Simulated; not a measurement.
The multiplicity was assumed; other spin states weren't computed.

B3LYP has the VWN-RPA correlation part, as in Gaussian. 

# C12H30CoN8 (charge +3) with the pieces (SMILES) C1CNCN2CNCCNCN(CN1)CNCCNC2 (charge 3, multiplicity 1)

Calculation: the program with B3LYP-D3(BJ)/def2-SVP // PBE-D3(BJ)/def2-SVP.

```
Quantity                                                                 Value
--------------------------------------  --------------------------------------
HOMO                                                                 -17.40 eV
LUMO                                                                 -13.06 eV
HOMO–LUMO gap                                                          4.34 eV
vertical ionisation energy (Delta-SCF)                                19.02 eV
vertical electron affinity (Delta-SCF)                                11.93 eV
charge on the central atom (Mulliken)                                   0.34 e
total energy                                                     -2294.5515 Ha
cost                                    about 50 core-minutes (a rough figure)
```

Bonds (Å): Co1–N4 2.025, Co1–N7 2.025, Co1–N11 2.025, Co1–N14 2.025, Co1–N17 2.025, Co1–N20 2.025, N2–C3 1.427, N2–C15 1.427, N2–C21 1.427, C3–N4 1.536, C3–H22 1.107, C3–H23 1.108, N4–C5 1.496, N4–H24 1.033, C5–C6 1.512, C5–H25 1.111, C5–H26 1.111, C6–N7 1.496, C6–H27 1.111, C6–H28 1.111, N7–C8 1.536, N7–H29 1.033, C8–N9 1.427, C8–H30 1.107, C8–H31 1.108, N9–C10 1.427, N9–C16 1.427, C10–N11 1.536, C10–H32 1.107, C10–H33 1.108, N11–C12 1.496, N11–H34 1.033, C12–C13 1.512, C12–H35 1.111, C12–H36 1.111, C13–N14 1.496, C13–H37 1.111, C13–H38 1.111, N14–C15 1.536, N14–H39 1.033, C15–H40 1.108, C15–H41 1.107, C16–N17 1.536, C16–H42 1.107, C16–H43 1.108, N17–C18 1.496, N17–H44 1.033, C18–C19 1.512, C18–H45 1.111, C18–H46 1.111, C19–N20 1.496, C19–H47 1.111, C19–H48 1.111, N20–C21 1.536, N20–H49 1.033, C21–H50 1.108, C21–H51 1.107. Bond angles (°): N4–Co1–N7 85.6, N4–Co1–N11 174.9, N4–Co1–N14 90.9, N4–Co1–N17 92.9, N4–Co1–N20 90.9, N7–Co1–N11 90.9, N7–Co1–N14 92.9, N7–Co1–N17 90.9, N7–Co1–N20 174.8, N11–Co1–N14 85.6, N11–Co1–N17 90.8, N11–Co1–N20 92.9, N14–Co1–N17 174.8, N14–Co1–N20 90.8, N17–Co1–N20 85.6, C3–N2–C15 115.9, C3–N2–C21 115.9, C15–N2–C21 115.9, N2–C3–N4 111.8, N2–C3–H22 110.0, N2–C3–H23 110.3, N4–C3–H22 108.5, N4–C3–H23 108.1, H22–C3–H23 108.0, Co1–N4–C3 114.5, Co1–N4–C5 107.6, Co1–N4–H24 107.9, C3–N4–C5 113.3, C3–N4–H24 106.5, C5–N4–H24 106.6, N4–C5–C6 107.9, N4–C5–H25 108.5, N4–C5–H26 111.1, C6–C5–H25 111.2, C6–C5–H26 111.7, H25–C5–H26 106.4, C5–C6–N7 107.9, C5–C6–H27 111.7, C5–C6–H28 111.2, N7–C6–H27 111.1, N7–C6–H28 108.5, H27–C6–H28 106.4, Co1–N7–C6 107.6, Co1–N7–C8 114.5, Co1–N7–H29 107.9, C6–N7–C8 113.3, C6–N7–H29 106.6, C8–N7–H29 106.5, N7–C8–N9 111.8, N7–C8–H30 108.5, N7–C8–H31 108.1, N9–C8–H30 110.0, N9–C8–H31 110.3, H30–C8–H31 108.0, C8–N9–C10 115.9, C8–N9–C16 115.9, C10–N9–C16 115.9, N9–C10–N11 111.8, N9–C10–H32 110.0, N9–C10–H33 110.3, N11–C10–H32 108.5, N11–C10–H33 108.1, H32–C10–H33 108.0, Co1–N11–C10 114.5, Co1–N11–C12 107.5, Co1–N11–H34 108.0, C10–N11–C12 113.4, C10–N11–H34 106.5, C12–N11–H34 106.6, N11–C12–C13 107.9, N11–C12–H35 111.1, N11–C12–H36 108.5, C13–C12–H35 111.7, C13–C12–H36 111.2, H35–C12–H36 106.4, C12–C13–N14 107.9, C12–C13–H37 111.2, C12–C13–H38 111.7, N14–C13–H37 108.5, N14–C13–H38 111.1, H37–C13–H38 106.4, Co1–N14–C13 107.6, Co1–N14–C15 114.5, Co1–N14–H39 107.9, C13–N14–C15 113.3, C13–N14–H39 106.6, C15–N14–H39 106.5, N2–C15–N14 111.8, N2–C15–H40 110.3, N2–C15–H41 110.0, N14–C15–H40 108.1, N14–C15–H41 108.5, H40–C15–H41 108.0, N9–C16–N17 111.8, N9–C16–H42 110.0, N9–C16–H43 110.3, N17–C16–H42 108.5, N17–C16–H43 108.1, H42–C16–H43 108.0, Co1–N17–C16 114.5, Co1–N17–C18 107.5, Co1–N17–H44 108.0, C16–N17–C18 113.4, C16–N17–H44 106.5, C18–N17–H44 106.6, N17–C18–C19 107.9, N17–C18–H45 111.1, N17–C18–H46 108.5, C19–C18–H45 111.7, C19–C18–H46 111.2, H45–C18–H46 106.4, C18–C19–N20 107.9, C18–C19–H47 111.7, C18–C19–H48 111.2, N20–C19–H47 111.1, N20–C19–H48 108.5, H47–C19–H48 106.4, Co1–N20–C19 107.6, Co1–N20–C21 114.5, Co1–N20–H49 107.9, C19–N20–C21 113.4, C19–N20–H49 106.6, C21–N20–H49 106.5, N2–C21–N20 111.8, N2–C21–H50 110.3, N2–C21–H51 110.0, N20–C21–H50 108.1, N20–C21–H51 108.5, H50–C21–H51 108.0.
Charge +3, spin multiplicity 1.
